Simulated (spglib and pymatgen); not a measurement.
Space group Fm-3m (No. 225); a = b = c = 9.085 Å, α = β = γ = 90.00°

| atom | site | symmetry | x | y | z |
|---|---|---|---|---|---|
| K | 4b | m-3m | 0.5000 | 0.5000 | 0.5000 |
| Rb | 8c | -43m | 0.2500 | 0.2500 | 0.2500 |
| Rh | 4a | m-3m | 0.0000 | 0.0000 | 0.0000 |
| F | 24e | 4m.m | 0.0000 | 0.0000 | 0.2218 |

Do the factor-group analysis of the Γ-point phonons.

Point group m-3m, 10 atoms in the primitive cell, 30 modes. Γ = A1g + Eg + T1g + 2T2g + 5T1u + T2u. Acoustic: T1u. IR active: 4T1u. Raman active: A1g + Eg + 2T2g. Silent: T1g + T2u. (Labels as in phonopy's character tables, standard setting.)

Structure: Materials Project mp-14036, relaxed with DFT. Analysis: spglib and pymatgen, 0.01 Å.
